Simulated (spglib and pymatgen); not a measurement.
Space group P4₂/nmc, origin choice 1 (No. 137); a = 6.689 Å, b = 6.689 Å, c = 4.767 Å, α = 90.00°, β = 90.00°, γ = 90.00°

```csv
atom,site,symmetry,x,y,z
Li,4d,2mm.,0.5000,0.0000,0.1092
Li,8f,..2,0.2895,0.2895,0.0000
Os,2a,-4m2,0.0000,0.0000,0.0000
N,8g,.m.,0.0000,0.2534,0.1693
```

**Question.** Expand the sites to the full conventional cell.

**Answer.** 22 atoms, in fractional coordinates:

```
atom       x       y       z
----  ------  ------  ------
Li    0.0000  0.5000  0.3908
Li    0.0000  0.5000  0.8908
Li    0.5000  0.0000  0.1092
Li    0.5000  0.0000  0.6092
Li    0.2105  0.2105  0.5000
Li    0.2105  0.7895  0.5000
Li    0.2895  0.2895  0.0000
Li    0.2895  0.7105  0.0000
Li    0.7105  0.2895  0.0000
Li    0.7105  0.7105  0.0000
Li    0.7895  0.2105  0.5000
Li    0.7895  0.7895  0.5000
Os    0.0000  0.0000  0.0000
Os    0.5000  0.5000  0.5000
N     0.0000  0.2534  0.1693
N     0.0000  0.7466  0.1693
N     0.2466  0.5000  0.6693
N     0.2534  0.0000  0.8307
N     0.5000  0.2466  0.3307
N     0.5000  0.7534  0.3307
N     0.7466  0.0000  0.8307
N     0.7534  0.5000  0.6693
```

The structure is the DFT-relaxed one (GGA, GGA+U or r2SCAN) of Materials Project entry mp-1029826. Worked out with spglib and pymatgen to 0.01 Å.
